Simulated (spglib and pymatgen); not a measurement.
Fe4N in Pm-3m

```cif
data_Fe4N
_chemical_formula_sum 'Fe4 N1'
_space_group_name_H-M_alt 'Pm-3m'
_space_group_IT_number 221
_space_group_name_Hall '-P 4 2 3'
_cell_length_a 3.67367
_cell_length_b 3.67367
_cell_length_c 3.67367
_cell_angle_alpha 90.000
_cell_angle_beta 90.000
_cell_angle_gamma 90.000
loop_
_atom_site_label
_atom_site_type_symbol
_atom_site_symmetry_multiplicity
_atom_site_Wyckoff_symbol
_atom_site_fract_x
_atom_site_fract_y
_atom_site_fract_z
_atom_site_occupancy
Fe1 Fe 3 c 0.00000 0.50000 0.50000 1
Fe2 Fe 1 a 0.00000 0.00000 0.00000 1
N1 N 1 b 0.50000 0.50000 0.50000 1
```

**Question.** Do the factor-group analysis of the Γ-point phonons.

**Answer.** Point group m-3m, 5 atoms in the primitive cell, 15 modes. Γ = 4T1u + T2u. Acoustic: T1u. IR active: 3T1u. Raman active: none. Silent: T2u. (Labels as in phonopy's character tables, standard setting.)

Structure: Materials Project mp-535, relaxed with DFT. (spglib and pymatgen; tolerance 0.01 Å.)
